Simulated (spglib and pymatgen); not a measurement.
This cell was written in a non-standard basis with a shifted origin.

```yaml
crystal:
  lattice:
    - [3.11319, -4.62115, 4.67039]
    - [0.62549, 4.63382, -4.08332]
    - [-4.11146, 6.97328, 1.63614]
  atoms:
    - { symbol: Cl, position: [0.25786, 0.55311, 0.99701] }
    - { symbol: Cl, position: [0.88522, 0.56007, 0.12437] }
    - { symbol: Gd, position: [0.69509, 0.00306, 0.43424] }
    - { symbol: Gd, position: [0.44799, 0.11012, 0.68714] }
    - { symbol: H, position: [0.12133, 0.99965, 0.86048] }
    - { symbol: H, position: [0.54206, 0.69187, 0.78121] }
    - { symbol: H, position: [0.60102, 0.42131, 0.34017] }
    - { symbol: H, position: [0.02175, 0.11353, 0.26090] }
    - { symbol: O, position: [0.16031, 0.23908, 0.39946] }
    - { symbol: O, position: [0.73962, 0.40726, 0.47877] }
    - { symbol: O, position: [0.40346, 0.70592, 0.64261] }
    - { symbol: O, position: [0.98277, 0.87410, 0.72192] }
```

Task: Find the space group, the conventional cell and the occupied Wyckoff positions.

Result: Monoclinic, point group 2/m, Pearson symbol mP12; the primitive cell holds 12 atoms. Sites, in one of the equivalent choices of origin:

Space group P2₁/m (No. 11); a = 6.208 Å, b = 3.785 Å, c = 6.805 Å, α = γ = 90.00°, β = 111.49°

```json
[
 {"atom": "Gd", "site": "2e", "symmetry": "m", "x": "0.3035", "y": "0.7500", "z": "0.1264"},
 {"atom": "H", "site": "2e", "symmetry": "m", "x": "0.1147", "y": "0.2500", "z": "0.7795"},
 {"atom": "H", "site": "2e", "symmetry": "m", "x": "0.6931", "y": "0.2500", "z": "0.2998"},
 {"atom": "Cl", "site": "2e", "symmetry": "m", "x": "0.2465", "y": "0.2500", "z": "0.4363"},
 {"atom": "O", "site": "2e", "symmetry": "m", "x": "0.1007", "y": "0.2500", "z": "0.9181"},
 {"atom": "O", "site": "2e", "symmetry": "m", "x": "0.5675", "y": "0.2500", "z": "0.1612"}
]
```

The structure is the DFT-relaxed one (GGA, GGA+U or r2SCAN) of Materials Project entry mp-1101836. By spglib and pymatgen, symprec 0.01 Å.
